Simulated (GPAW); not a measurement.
## Short convergence ladders for Ga (Cm, 4 atoms in the cell)

```xyz
4
Lattice="2.2487 -3.8108 0.0000 2.2487 3.8108 0.0000 0.0000 0.0000 4.5073" Properties=species:S:1:pos:R:3 pbc="T T T"
Ga     2.2487     2.6302     4.1923
Ga     2.2487     1.1806     1.8886
Ga     2.2487    -1.1806     2.6188
Ga     2.2487    -2.6302     0.3651
```

Base method: PBEsol, GPAW PAW datasets PBEsol (made by gpaw-setup) (plane waves; GPAW 25.7.0).

Base settings: mode = pw; ecut = 600 eV; xc = PBEsol; kpts = 4 4 4; mesh shift (steps) = 0 0 0; occupations.name = methfessel-paxton; occupations.width = 0.1 eV; occupations.order = 0; nbands = -12; convergence.density = 1e-05 e/electron.

The count of work is k-points × plane waves × bands × iterations; it is no time. 

**The k-point mesh at a smearing width of 0.02 eV**

In this ladder: occupations.width = 0.02 eV.

| kpts | free energy less the last step's (meV/atom) | pressure (GPa) | largest difference of a force vector from the last step's (eV/Å) | count of work / last |
|---|---|---|---|---|
| 3 3 3 | -6.47 | 0.33 | 0.158 | 0.033 |
| 5 5 4 | -21.41 | 0.05 | 0.097 | 0.12 |
| 6 6 6 | 0.94 | 0.14 | 0.047 | 0.24 |
| 9 9 8 | 3.07 | 0.16 | 0.034 | 0.59 |
| 11 11 10 | 0.00 | 0.20 | 0.000 | 1.0 |

Coarsest kpts that holds the forces within 0.02 eV/Å: not settled: the last two steps still differ by 0.034 eV/Å, over half the tolerance, so the ladder does not show it.

Coarsest kpts that holds the free energy within 5 meV/atom: not settled: the last two steps still differ by 3.1 meV/atom, over half the tolerance, so the ladder does not show it.

State of the pressure at the end of the ladder: still drifting one way, by 0.06 GPa over the last two steps, so the last step is no safe reference.

**The mesh under tetrahedron occupations**

In this ladder: occupations.name = improved-tetrahedron-method; occupations.width = default; occupations.order = default.

| kpts | free energy less the last step's (meV/atom) | pressure (GPa) | largest difference of a force vector from the last step's (eV/Å) | count of work / last |
|---|---|---|---|---|
| 4 4 3 | -26.73 | -0.02 | 0.055 | 0.12 |
| 6 6 5 | -1.42 | 0.05 | 0.056 | 0.25 |
| 8 8 7 | 0.79 | 0.13 | 0.065 | 0.48 |
| 10 10 9 | 0.00 | 0.21 | 0.000 | 1.0 |

Coarsest kpts that holds the free energy within 5 meV/atom of the last step, with all finer ones: 6 6 5, at 0.25 of the last step's count of work; the step before is off by 27 meV/atom.

Coarsest kpts that holds the forces within 0.02 eV/Å: not settled: the last two steps still differ by 0.065 eV/Å, over half the tolerance, so the ladder does not show it.

State of the pressure at the end of the ladder: still drifting one way, by 0.15 GPa over the last two steps, so the last step is no safe reference.

On the base run: the starting cell has typed, rounded lattice constants, without a prior relaxation at this level. Its lattice was rescaled by up to half a per cent. One atom was moved a little off its site on purpose. Without a gap this mesh is coarse (it stands for a supercell whose shortest vector is 18 Å).
